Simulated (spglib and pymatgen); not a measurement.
A powder of La$_{4}$MgIr is cubic.

Simulated powder pattern, Ag Kα, λ = 0.560885 Å (kinematic, ideal powder, no thermal factors, no anomalous dispersion; the 18 strongest lines at most, above 1 %, up to 2θ = 30°):

```csv
2θ (°),I/Imax (%)
3.86,42
7.40,10
9.73,23
10.94,39
11.60,100
12.64,44
13.22,11
15.97,12
16.13,10
17.19,17
19.00,46
19.40,18
22.32,11
22.89,12
23.22,24
27.00,10
27.29,17
27.76,21
```

Task: What lattice and cell parameters give these lines?

Result: Centring F, a = 14.4153 Å, b = 14.4153 Å, c = 14.4153 Å, α = 90.00°, β = 90.00°, γ = 90.00°. Lines: 3.86° (111), 7.40° (311), 9.73° (331), 10.94° (422), 11.60° (511)+(333), 12.64° (440), 13.22° (531), 15.97° (551)+(711), 16.13° (640), 17.19° (731)+(553), 19.00° (660)+(822), 19.40° (555)+(751), 22.32° (933)+(755), 22.89° (862)+(10 2 0), 23.22° (951)+(773), 27.00° (884)+(12 0 0), 27.29° (11 5 1)+(777), 27.76° (10 6 4)+(12 2 2). The structure behind the pattern has space group F-43m (No. 216); the lines alone need not fix it.

Structure: Materials Project mp-570078, relaxed with DFT. Worked out with spglib and pymatgen to 0.01 Å.
